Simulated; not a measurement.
## Bands, cutoff and cost in G0W0 for HfSeS (1T monolayer)

How do accuracy and time trade against each other in G0W0 on HfSeS (1T monolayer)?

Method: G0W0 on PBEsol, plane waves, PAW; PAW set soft_1.

### Step 1. Set-up

The cell holds 3 atoms: 1 Hf, 1 S and 1 Se. Cell: a = 3.630 Å, b = 3.630 Å, c = 29.200 Å, α = 90.0°, β = 90.0°, γ = 120.0°. Vacuum lies along c.

The structure was relaxed with PBEsol-D3(BJ). The runs that relaxed it are not among those shown. Spin-orbit coupling is left out unless a step names it. The Coulomb interaction is cut off across the vacuum.

### Step 2. 198 empty bands, screening to 41 eV

G0W0 replaces the xc potential by the self-energy, built once from these orbitals. Only a window of levels is corrected, while the sums run over the empty bands that the input names. This step takes PAW set soft_1 files.

input.yaml reads:

```yaml
crystal:
  lattice:
    - [3.6304089026, 0.0, 0.0]
    - [-1.8152044513, 3.1440263358, 0.0]
    - [0.0, 0.0, 29.2]
  atoms:
    - { symbol: Hf, position: [0.0, 0.0, 0.5038769225] }
    - { symbol: S, position: [0.3333333333, 0.6666666667, 0.5517820279] }
    - { symbol: Se, position: [0.6666666667, 0.3333333333, 0.4482179721] }
  periodic: [true, true, false]
kpoints:
  mp_grid: { grid: [6, 6, 1] }
hamiltonian:
  xc: pbesol
  pseudopotentials: { kind: paw, paw: { folder: soft_1 }, xc_functional: pbe }
scf:
  occupations: { method: fixed }
gw:
  n_empty_bands: 198
  ecut_chi: 41
  qp_bands: [v2, c2]
  qp_kpoints: band_edges
  screening: { model: contour_deformation }
```

Launch:

```
$ dft run input.yaml --threads 4 --pin off --max-ram 17510MiB --backend cpu --events-out ev --progress --plain --runs-dir out
```

Numbers of over 12 decimals in the logs are rounded to 6 here.

Output:

```text
Engine: dft, aarch64-unknown-linux-gnu
Pseudopotentials: kind: paw
Pseudopotential: Hf, paw, valence charge 26, recommended cutoff 420 eV (normal), soft_1/Hf.paw
Pseudopotential: S, paw, valence charge 6, recommended cutoff 420 eV (normal), soft_1/S.paw
Pseudopotential: Se, paw, valence charge 16, recommended cutoff 420 eV (normal), soft_1/Se.paw
Functional definition: PBEsol
  exchange = pbesol_x
  correlation = pbesol_c
Crystal: 3 atoms, lattice volume = 333.292 Å³
Basis set: ecut = 420 eV, 6433 PW (Γ)
Bands: 29, of which v1, the nominal top of the filled ones, is band 24 counted from 1 (23 counted from 0)
Symmetry: 6 space group operations
Space group: P3m1 (ITA 156), of the structure as read, at distance tolerance 6.9e-5 Å
k-points: 7 of 36 (time reversal used)
Non-local potential: Hf, projectors of the file, l = 0: 3, l = 1: 2, l = 2: 2, l = 3: 3
Non-local potential: S, projectors of the file, l = 0: 2, l = 1: 2, l = 2: 1
Non-local potential: Se, projectors of the file, l = 0: 2, l = 1: 2, l = 2: 3, l = 3: 1
PAW form: soft (Blöchl's): semilocal exchange-correlation on the pseudo side does not see the compensation charge
PAW frozen core: Hf, regenerated for the run's functional, and the local potential with it (the file was generated under x = pbe(κ = 0.804, μ = 0.219515), c = pbe(β = 0.066725))
PAW frozen core: S, regenerated for the run's functional, and the local potential with it (the file was generated under x = pbe(κ = 0.804, μ = 0.219515), c = pbe(β = 0.066725))
PAW frozen core: Se, regenerated for the run's functional, and the local potential with it (the file was generated under x = pbe(κ = 0.804, μ = 0.219515), c = pbe(β = 0.066725))
PAW one-centre angular grid: Hf, 590 points (default); XC on 64 Gauss nodes
PAW one-centre angular grid: S, 110 points (default); XC on 64 Gauss nodes
PAW one-centre angular grid: Se, 590 points (default); XC on 64 Gauss nodes
Initial density: superposition of atomic densities (neutral atoms: chi_scale 0, normalization atom)
Initial wavefunctions: pseudopotential atomic-orbital guess
Functional: x = pbesol(κ = 0.804, μ = 0.123457), c = pbesol(β = 0.046)
SCF iter   1: F=—  HF=-21912.877326 eV  |F-HF|=—  |Δ(HF+E_count)|=         —  Δρ=2.06e-2  dr2=2.12e0  ethr=3.10e-3  ⟨swp⟩=6.6  Hψ=943  notcnv=0  defer=20
preconditioner: auto → Resta (q_TF=auto, 1.975 Å⁻¹)  ε∞=1.9  [insulator: Δε(μ)=1.263 eV  Ē_g=11.870 eV  n_scr=18 (ndim 8)  ℏωp=11.1 eV  f_vac=0.769  ε∞_Penn≈1.9  vacuum switching on, ρ_ref=1.0e-2 e/Å³]
SCF iter   2: F=—  HF=-21912.268909 eV  |F-HF|=—  |Δ(HF+E_count)|=   6.08e-1  Δρ=8.28e-3  dr2=3.01e-1  ethr=3.10e-3  ⟨swp⟩=4.9  Hψ=489  notcnv=0  defer=19
SCF iter   3: F=—  HF=-21912.221450 eV  |F-HF|=—  |Δ(HF+E_count)|=   4.75e-2  Δρ=4.55e-3  dr2=1.15e-1  ethr=6.28e-4  ⟨swp⟩=4.0  Hψ=421  notcnv=0  defer=21
SCF iter   4: F=—  HF=-21912.207445 eV  |F-HF|=—  |Δ(HF+E_count)|=   1.40e-2  Δρ=2.05e-3  dr2=3.76e-2  ethr=2.39e-4  ⟨swp⟩=3.9  Hψ=370  notcnv=0  defer=21
SCF iter   5: F=—  HF=-21912.207458 eV  |F-HF|=—  |Δ(HF+E_count)|=   1.32e-5  Δρ=1.26e-3  dr2=2.74e-2  ethr=7.84e-5  ⟨swp⟩=4.0  Hψ=371  notcnv=0  defer=21
SCF iter   6: F=—  HF=-21912.205280 eV  |F-HF|=—  |Δ(HF+E_count)|=   2.18e-3  Δρ=6.26e-4  dr2=6.29e-3  ethr=5.71e-5  ⟨swp⟩=2.3  Hψ=258  notcnv=0  defer=21
SCF iter   7: F=—  HF=-21912.204937 eV  |F-HF|=—  |Δ(HF+E_count)|=   3.43e-4  Δρ=1.43e-4  dr2=1.33e-4  ethr=1.31e-5  ⟨swp⟩=3.1  Hψ=271  notcnv=0  defer=21
SCF iter   8: F=—  HF=-21912.205010 eV  |F-HF|=—  |Δ(HF+E_count)|=   7.28e-5  Δρ=5.22e-5  dr2=3.72e-5  ethr=2.77e-7  ⟨swp⟩=3.1  Hψ=429  notcnv=0  defer=21
SCF iter   9: F=—  HF=-21912.205008 eV  |F-HF|=—  |Δ(HF+E_count)|=   1.68e-6  Δρ=2.60e-5  dr2=6.41e-6  ethr=7.75e-8  ⟨swp⟩=3.3  Hψ=414  notcnv=0  defer=20
SCF iter  10: F=—  HF=-21912.205006 eV  |F-HF|=—  |Δ(HF+E_count)|=   2.42e-6  Δρ=9.22e-6  dr2=2.08e-7  ethr=1.34e-8  ⟨swp⟩=2.6  Hψ=351  notcnv=0  defer=20
SCF iter  11: F=-21912.205006 eV  HF=-21912.205006 eV  |F-HF|=1.94e-8  |Δ(HF+E_count)|=   7.52e-8  Δρ=1.29e-6  dr2=4.88e-9  ethr=2.08e-10  ⟨swp⟩=18.9  Hψ=1191  notcnv=0
SCF 1 converged in 11 iterations: F = -21912.205006 eV  dr2 = 4.88e-9
  greatest PAW one-centre occupation: 1.000 electrons in one spin orbital (limit 2), on the Se atom at site 2 (counted from 0), in its partial waves of l = 2
NSCF: frozen V_eff on 7 k-points
G₀W₀ screening: q 1/7
[... further progress lines ...]
SCF converged after 11 iterations
Free energy (F): -21912.205006 eV
Harris-Foulkes:  -21912.205006 eV  (|F-HF|=1.94e-8)
Internal energy: -21912.205006 eV  (E = F + TS)
E sigma→0 (E₀):  -21912.205006 eV
Fermi energy:    -5.631215 eV
--- Per-component energies (eV) ---
  E_band       = -1303.612040
  E_kinetic    = 623.295625
  E_local      = -120006.196356  (includes V_loc(G=0)·N_el)
  E_nonlocal   = -250.737493
  E_hartree    = 59509.201068
  E_xc         = -436.935127
  E_vxc        = -427.152196  (∫ρ·V_xc dr)
  E_paw        = -10255.222734  (= ΣΔE_a)
  E_vpaw       = -261.211043  (= ΣTr[D̂ρ^β])
  E_aug_tail   = -0.000282  (compensation charges beyond the density's cutoff)
  E_ewald      = 48902.068837
  E_core_change = 2.321457  (= ΣΔE_core)
  E_smearing   = -0.000000  (= −TS)
  E_closure    = 0.000000  (closes the sum)
  Σ components = -21912.205006   (vs F -21912.205006, Δ=0.00e0)
--- Band table (eV; the first three rows and the last of 7) ---
  k-point 0: bands = [... 20 lower, -8.6108, -7.0452, -5.6312, -5.6312, -4.1425, -4.1425, -3.5700, -1.0749, ... 1 higher]
  k-point 1: bands = [... 20 lower, -8.4911, -7.4375, -6.5807, -6.3187, -4.3221, -3.2974, -2.9748, -1.3599, ... 1 higher]
  k-point 2: bands = [... 20 lower, -8.7086, -8.4340, -7.0148, -6.7841, -4.8975, -2.4450, -2.3083, -0.4886, ... 1 higher]
  k-point 6: bands = [... 20 lower, -9.4320, -8.0931, -7.9714, -7.8754, -3.3473, -2.7700, -2.5438, -0.3542, ... 1 higher]
--- G₀W₀: contour deformation, 7 samples at zero and on the imaginary axis and 2 off it, 36 q-points, 198 empty bands' worth ---
  eigenvalues of the whole cell's RPA ε∞ on this k-mesh (on a slab, of 1 + 4πα/V) = 1.1633, 4.7364, 4.7364; static W/v taken at q = 0 is 0.431698
  gw.qp_kpoints: band_edges: 6 of 7 stored k-points solved, in 1 pass; an edge of the gap read off the rows below is read off those points alone
    valence top: of the k-points left out ik 5 came nearest to being solved in a further pass, in band 24 (counted from 1, as in the quasiparticle table): it holds the edge there only if its correction is more favourable than any solved in that band by at least 1.709 eV; those differ by 0.137 eV
    conduction bottom: of the k-points left out ik 5 came nearest to being solved in a further pass, in band 25 (counted from 1, as in the quasiparticle table): it holds the edge there only if its correction is more favourable than any solved in that band by at least 0.984 eV; those differ by 0.135 eV
    ik  band        ε_KS         Σx   Σc(E_QP)       V_xc       Z   E_QP_lin       E_QP  E_QP is
     0    23     -5.6312   -18.1507     1.7553   -16.3165  0.7196    -5.7103    -5.7101  root
     0    24     -5.6312   -18.1507     1.7553   -16.3165  0.7196    -5.7103    -5.7101  root
     0    25     -4.1425   -10.9585    -4.2737   -16.1444  0.7114    -3.1754    -3.2303  root
     0    26     -4.1425   -10.9585    -4.2737   -16.1444  0.7114    -3.1754    -3.2303  root
     1    23     -6.5807   -17.4621     2.2444   -14.9813  0.7048    -6.8198    -6.8171  root
     1    24     -6.3187   -17.5390     1.6500   -15.8023  0.7123    -6.4058    -6.4055  root
     1    25     -4.3221   -10.5833    -4.0434   -15.4824  0.7132    -3.4210    -3.4664  root
     1    26     -3.2974   -11.4726    -4.3731   -16.7415  0.6980    -2.3453    -2.4017  root
     2    23     -7.0148   -17.6822     2.4082   -15.0395  0.6954    -7.2526    -7.2493  root
     2    24     -6.7841   -17.8349     2.0808   -15.5885  0.7054    -6.9511    -6.9497  root
     2    25     -4.8975   -10.1816    -3.7168   -14.6922  0.7189    -4.0682    -4.1037  root
     2    26     -2.4450   -11.4498    -5.0867   -17.4992  0.6869    -1.4167    -1.4823  root
     3    23     -7.4004   -17.6598     2.5750   -14.7987  0.6889    -7.6915    -7.6864  root
     3    24     -6.8088   -18.0711     2.2653   -15.6061  0.7055    -7.0104    -7.0085  root
     3    25     -5.0831   -10.3758    -3.5329   -14.6861  0.7189    -4.2733    -4.3058  root
     3    26     -2.0532   -11.8534    -5.4735   -18.3495  0.6788    -0.9578    -1.0305  root
     4    23     -7.3850   -17.3450     2.0876   -15.1192  0.6886    -7.5240    -7.5232  root
     4    24     -6.6641   -17.8775     2.3415   -15.3201  0.7023    -6.8823    -6.8800  root
     4    25     -3.9349   -10.4468    -4.2653   -15.5586  0.7059    -3.0407    -3.0883  root
     4    26     -3.4855   -10.7772    -4.0266   -15.6234  0.7014    -2.6260    -2.6660  root
     6    23     -7.9714   -17.7559     2.9224   -14.5303  0.6805    -8.2792    -8.2745  root
     6    24     -7.8754   -17.9243     2.6432   -15.0772  0.6705    -8.0824    -8.0794  root
     6    25     -3.3473   -10.3126    -4.7855   -16.0005  0.7021    -2.3889    -2.4449  root
     6    26     -2.7700   -11.0614    -4.6691   -16.6233  0.6864    -1.8221    -1.8773  root
```

Wall time 65 s (4 threads of Arm Neoverse V1, shared host); peak memory 2 GiB; 4.2 min of CPU time.

This step gave:

```yaml
bands_summed: 222
plane_waves_in_the_screening_matrix: 181
q_points_in_the_mesh: 36
g0w0_gap_on_the_mesh: 1.404 eV
k_of_the_valence_top: 0, 0, 0
k_of_the_conduction_bottom: 0, -0.5, 0
starting_gap_on_the_mesh: 0.5481 eV
z_at_the_valence_top: 0.7196
z_at_the_conduction_bottom: 0.7189
least_direct_g0w0_gap_on_the_computed_points: 2.480 eV
```

The gap on the mesh goes from 0.55 eV to 1.40 eV, a correction of +0.86 eV. Between the two edge states, bare exchange in place of the xc potential would open the gap by 6.14 eV, and correlation takes back 5.29 eV.

### Step 3. 491 empty bands, screening to 75 eV

Bands and screening cutoff are moved together, since each hides the error of the other.

input.yaml, as its differences from that of step 2:

```diff
@@ -17,5 +17,6 @@
   occupations: { method: fixed }
+  convergence: { dr2_threshold: 1.0e-10 }
 gw:
-  n_empty_bands: 198
-  ecut_chi: 41
+  n_empty_bands: 491
+  ecut_chi: 75.0
   qp_bands: [v2, c2]
```

Output:

```text
[...]
Crystal: 3 atoms, lattice volume = 333.292 Å³
Basis set: ecut = 420 eV, 6433 PW (Γ)
Bands: 29, of which v1, the nominal top of the filled ones, is band 24 counted from 1 (23 counted from 0)
Symmetry: 6 space group operations
[...]
k-points: 7 of 36 (time reversal used)
[...]
SCF iter   1: F=—  HF=-21912.877326 eV  |F-HF|=—  |Δ(HF+E_count)|=         —  Δρ=2.06e-2  dr2=2.12e0  ethr=3.10e-3  ⟨swp⟩=6.6  Hψ=943  notcnv=0  defer=20
[...]
SCF iter  15: F=-21912.205006 eV  HF=-21912.205006 eV  |F-HF|=9.46e-11  |Δ(HF+E_count)|=  3.64e-12  Δρ=3.47e-8  dr2=5.39e-12  ethr=1.00e-12  ⟨swp⟩=3.7  Hψ=551  notcnv=0
SCF 1 converged in 15 iterations: F = -21912.205006 eV  dr2 = 5.39e-12
[...]
NSCF: frozen V_eff on 7 k-points
G₀W₀ screening: q 1/7
[... further progress lines ...]
SCF converged after 15 iterations
Free energy (F): -21912.205006 eV
[...]
Internal energy: -21912.205006 eV  (E = F + TS)
E sigma→0 (E₀):  -21912.205006 eV
Fermi energy:    -5.631092 eV
[...]
--- Band table (eV; the first three rows and the last of 7) ---
  k-point 0: bands = [... 20 lower, -8.6106, -7.0451, -5.6311, -5.6311, -4.1423, -4.1423, -3.5699, -1.0748, ... 1 higher]
  k-point 1: bands = [... 20 lower, -8.4910, -7.4373, -6.5806, -6.3186, -4.3219, -3.2972, -2.9747, -1.3598, ... 1 higher]
  k-point 2: bands = [... 20 lower, -8.7085, -8.4339, -7.0147, -6.7840, -4.8974, -2.4448, -2.3082, -0.4885, ... 1 higher]
  k-point 6: bands = [... 20 lower, -9.4318, -8.0929, -7.9712, -7.8753, -3.3472, -2.7699, -2.5436, -0.3541, ... 1 higher]
[...]
0    23     -5.6311   -18.1507     1.4583   -16.3165  0.7126    -6.0132    -6.0069  root
     0    24     -5.6311   -18.1507     1.4583   -16.3165  0.7126    -6.0132    -6.0069  root
     0    25     -4.1423   -10.9585    -4.4953   -16.1444  0.7056    -3.4238    -3.4518  root
     0    26     -4.1423   -10.9585    -4.4953   -16.1444  0.7056    -3.4238    -3.4518  root
     1    23     -6.5806   -17.4621     1.9999   -14.9813  0.6980    -7.0740    -7.0615  root
     1    24     -6.3186   -17.5390     1.3799   -15.8023  0.7057    -6.6814    -6.6754  root
     1    25     -4.3219   -10.5833    -4.2578   -15.4824  0.7082    -3.6576    -3.6807  root
     1    26     -3.2972   -11.4726    -4.6152   -16.7415  0.6917    -2.6155    -2.6436  root
[...]
6    23     -7.9712   -17.7559     2.7111   -14.5303  0.6763    -8.5043    -8.4856  root
     6    24     -7.8753   -17.9243     2.4162   -15.0771  0.6673    -8.3206    -8.3063  root
     6    25     -3.3472   -10.3126    -5.0043   -16.0005  0.6972    -2.6336    -2.6636  root
     6    26     -2.7699   -11.0614    -4.9048   -16.6233  0.6796    -2.0874    -2.1128  root
```

Wall time 7.5 min (4 threads); peak memory 5.2 GiB; 30 min of CPU time.

This step gave:

| Property | Result |
| --- | --- |
| bands summed | 515 |
| plane waves in the screening matrix | 515 |
| q-points in the mesh | 36 |
| G0W0 gap on the mesh | 1.498 eV |
| k of the valence top | 0, 0, 0 |
| k of the conduction bottom | 0, -0.5, 0 |
| starting gap on the mesh | 0.5481 eV |
| Z at the valence top | 0.7126 |
| Z at the conduction bottom | 0.7138 |
| least direct G0W0 gap on the computed points | 2.555 eV |

Against the run with 6×6×1 mesh, 198 empty bands, screening to 41 eV, PAW set soft_1 files, the gap moves by +0.09 eV.

### Step 4. Convergence and cost

Times are wall times on 4 threads of Arm Neoverse V1, shared host, good to a factor of about two.

| mesh | files | frequency | bands summed | cutoff (eV) | start (eV) | G0W0 (eV) | time | host memory (GiB) |
| --- | --- | --- | --- | --- | --- | --- | --- | --- |
| 6×6×1 | PAW set soft_1 | contour deformation | 222 | 41 | 0.548 | 1.404 | 65 s | 2.0 |
| 6×6×1 | PAW set soft_1 | contour deformation | 515 | 75 | 0.548 | 1.498 | 7.5 min | 5.2 |

The parts of the quasiparticle energy at the two band edges (eV; QP = start + Σx + Σc − Vxc):

| run | edge | start | Σx | Σc | Vxc | Z | QP |
| --- | --- | --- | --- | --- | --- | --- | --- |
| 222 bands | valence top | -5.63 | -18.15 | 1.76 | -16.32 | 0.72 | -5.71 |
| 222 bands | conduction bottom | -5.08 | -10.38 | -3.53 | -14.69 | 0.72 | -4.31 |
| 515 bands | valence top | -5.63 | -18.15 | 1.46 | -16.32 | 0.71 | -6.01 |
| 515 bands | conduction bottom | -5.08 | -10.38 | -3.74 | -14.69 | 0.71 | -4.51 |

### Step 5. Summary of results

| Property | Result |
| --- | --- |
| 222 bands, 41 eV | 1.404 eV |
| 515 bands, 75 eV | 1.498 eV |
| estimated limit in bands and cutoff | 1.57 eV |
| mesh and start | 6×6×1, PBEsol |

What this shows: A line in one over the bands through the two rungs gives 1.57 eV, +0.07 eV from the top rung; with two points alone it is an unchecked estimate. The rungs stand 0.16 eV (222 bands) and 0.07 eV (515 bands) from it. From 222 to 515 bands the gap moves by +0.09 eV while the time grows 6.9-fold. Σc changes by −0.30 eV at the valence top and −0.20 eV at the conduction bottom, so the levels themselves move more than the gap between them. The mesh in the plane is coarse for a sheet; gap and any exciton binding can still move on denser ones. The many-body steps are scalar-relativistic: spin-orbit coupling is not in them.

[Paths, hosts, dates, memory and timing lines, banners, echoed tables and standing remarks are left out of the program output.]

[Logs are printed without paths, hosts, clocks, repeated set-up lines and the standing remarks that a program may print on its own settings, such as how far it seeks lower states.]

[Runs of the session that timed out or met a known fault of the program may be left out.]

[Cells called generated may have been cut or substituted from an entry of the Crystallography Open Database or the Materials Project.]

[Hosts, paths, dates, database ids (printed as entryN), source tags and the programs' standing remarks are cut or masked in the printed files.]
